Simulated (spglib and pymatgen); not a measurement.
**Ho2Al3Fe: one structure**

Space group R-3m, hexagonal axes (No. 166); a = 5.505 Å, b = 5.505 Å, c = 13.043 Å, α = 90.00°, β = 90.00°, γ = 120.00°

```json
[
 {"atom": "Ho", "site": "6c", "symmetry": "3m", "x": "0.0000", "y": "0.0000", "z": "0.3741"},
 {"atom": "Al", "site": "9d", "symmetry": ".2/m", "x": "0.5000", "y": "0.5000", "z": "0.5000"},
 {"atom": "Fe", "site": "3a", "symmetry": "-3m", "x": "0.0000", "y": "0.0000", "z": "0.0000"}
]
```

### Question
Which lines does a powder of this crystal give with Co Kα radiation (λ = 1.79026 Å)?

### Answer
Simulated powder pattern, Co Kα, λ = 1.79026 Å (kinematic, ideal powder, no thermal factors, no anomalous dispersion; the 30 strongest lines at most, above 1 %, up to 2θ = 90°):

| 2θ (°) | d (Å) | I/Imax (%) | hkl |
|---|---|---|---|
| 23.06 | 4.478 | 52 | (1 0 -1 1) |
| 23.76 | 4.348 | 36 | (0003) |
| 26.90 | 3.849 | 1.5 | (0 1 -1 2) |
| 37.95 | 2.753 | 100 | (1 1 -2 0) |
| 38.85 | 2.691 | 63 | (1 0 -1 4) |
| 44.88 | 2.345 | 31 | (0 2 -2 1) |
| 45.27 | 2.326 | 99 | (1 1 -2 3) |
| 46.05 | 2.288 | 44 | (0 1 -1 5) |
| 47.13 | 2.239 | 7.8 | (2 0 -2 2) |
| 48.63 | 2.174 | 2.9 | (0006) |
| 55.44 | 1.924 | 9.9 | (0 2 -2 4) |
| 60.19 | 1.785 | 9.3 | (2 1 -3 1) |
| 61.15 | 1.760 | 8.4 | (2 0 -2 5) |
| 62.10 | 1.735 | 4.9 | (1 0 -1 7) |
| 68.56 | 1.589 | 19 | (3 0 -3 0) |
| 69.16 | 1.577 | 25 | (2 1 -3 4) |
| 70.94 | 1.543 | 17 | (0 1 -1 8) |
| 73.69 | 1.493 | 24 | (3 0 -3 3)+(0 3 -3 3) |
| 74.27 | 1.483 | 22 | (1 2 -3 5) |
| 75.14 | 1.468 | 8.0 | (0 2 -2 7) |
| 76.29 | 1.449 | 2.2 | (0009) |
| 81.14 | 1.376 | 20 | (2 2 -4 0) |
| 83.39 | 1.346 | 19 | (2 0 -2 8) |
| 85.75 | 1.316 | 3.9 | (1 3 -4 1) |
| 86.03 | 1.312 | 7.5 | (2 2 -4 3) |
| 87.42 | 1.295 | 4.2 | (2 1 -3 7) |
| 88.54 | 1.282 | 3.2 | (1 1 -2 9) |

Coordinates from mp-1224034 of the Materials Project (computed, not measured). (spglib and pymatgen; tolerance 0.01 Å.)
